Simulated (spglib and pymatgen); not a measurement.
Simulated powder pattern, Cu Kα, λ = 1.54184 Å (kinematic, ideal powder, no thermal factors, no anomalous dispersion; the 14 strongest lines at most, above 1 %, up to 2θ = 90°):

```json
[
 {"2θ (°)": "12.29", "I/Imax (%)": "32"},
 {"2θ (°)": "19.42", "I/Imax (%)": "26"},
 {"2θ (°)": "30.31", "I/Imax (%)": "42"},
 {"2θ (°)": "30.86", "I/Imax (%)": "49"},
 {"2θ (°)": "31.63", "I/Imax (%)": "100"},
 {"2θ (°)": "33.98", "I/Imax (%)": "84"},
 {"2θ (°)": "36.46", "I/Imax (%)": "71"},
 {"2θ (°)": "36.72", "I/Imax (%)": "85"},
 {"2θ (°)": "41.46", "I/Imax (%)": "25"},
 {"2θ (°)": "46.33", "I/Imax (%)": "16"},
 {"2θ (°)": "46.55", "I/Imax (%)": "17"},
 {"2θ (°)": "49.07", "I/Imax (%)": "21"},
 {"2θ (°)": "52.01", "I/Imax (%)": "20"},
 {"2θ (°)": "67.86", "I/Imax (%)": "16"}
]
```

Q: Pick the candidate that matches the pattern.
A) La3Pt2, R-3, hexagonal axes (No. 148), a = b = 9.1403 Å, c = 17.3858 Å, α = β = 90.00°, γ = 120.00°
B) LaPt5, P6/mmm (No. 191), a = b = 5.4285 Å, c = 4.3933 Å, α = β = 90.00°, γ = 120.00°
C) PtS2, P-3m1 (No. 164), a = b = 3.5487 Å, c = 5.5971 Å, α = β = 90.00°, γ = 120.00°
D) LaPt2, Fd-3m, origin choice 1 (No. 227), a = b = c = 7.8240 Å, α = β = γ = 90.00°

A: A, La3Pt2, R-3, hexagonal axes (No. 148), a = b = 9.1403 Å, c = 17.3858 Å, α = β = 90.00°, γ = 120.00°

Other candidates: LaPt2, DFT-relaxed, Materials Project mp-912; LaPt5, DFT-relaxed, Materials Project mp-1832; PtS2, DFT-relaxed, Materials Project mp-762.

Structure: Materials Project mp-1104753, relaxed with DFT. Worked out with spglib and pymatgen to 0.01 Å.
